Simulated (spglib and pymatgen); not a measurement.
# K₆ZnSe₄ in P6₃mc

```cif
data_K12Se8Zn2
_chemical_formula_sum 'K12 Zn2 Se8'
_space_group_name_H-M_alt 'P63mc'
_space_group_IT_number 186
_space_group_name_Hall 'P 6c -2c'
_cell_length_a 10.19337
_cell_length_b 10.19337
_cell_length_c 7.90389
_cell_angle_alpha 90.000
_cell_angle_beta 90.000
_cell_angle_gamma 120.000
loop_
_atom_site_label
_atom_site_type_symbol
_atom_site_symmetry_multiplicity
_atom_site_Wyckoff_symbol
_atom_site_fract_x
_atom_site_fract_y
_atom_site_fract_z
_atom_site_occupancy
K1 K 6 c 0.14732 0.29463 0.04645 1
K2 K 6 c 0.05355 0.52678 0.36554 1
Zn1 Zn 2 b 0.66667 0.33333 0.25023 1
Se1 Se 2 b 0.33333 0.66667 0.07099 1
Se2 Se 6 c 0.39345 0.19673 0.15083 1
```

Task: What layers does a cut along (001) meet, and what is the surface unit cell?

Result: Surface mesh 10.193 Å × 10.193 Å, angle 120.0°, area 89.98 Å². The stacking repeats (up to a lateral shift) every 7.904 Å. Layers (atoms within 0.1 Å grouped), per mesh:

| layer | height (Å) | atoms | formal charge | gap to next (Å) |
|---|---|---|---|---|
| 1 | 0.00 | K3 | +3 | 0.19 |
| 2 | 0.19 | Se | -2 | 0.63 |
| 3 | 0.83 | Se3 | -6 | 0.79 |
| 4 | 1.61 | Zn | +2 | 0.91 |
| 5 | 2.52 | K3 | +3 | 1.43 |
| 6 | 3.95 | K3 | +3 | 0.19 |
| 7 | 4.15 | Se | -2 | 0.63 |
| 8 | 4.78 | Se3 | -6 | 0.79 |
| 9 | 5.56 | Zn | +2 | 0.91 |
| 10 | 6.47 | K3 | +3 | 1.43 |

With formal charges K +1, Zn +2, Se -2: every repeat unit of whole layers carries a dipole, Tasker type III (polar); the ideal cut needs charge compensation.

Coordinates from mp-1147626 of the Materials Project (computed, not measured). (spglib and pymatgen; tolerance 0.01 Å.)
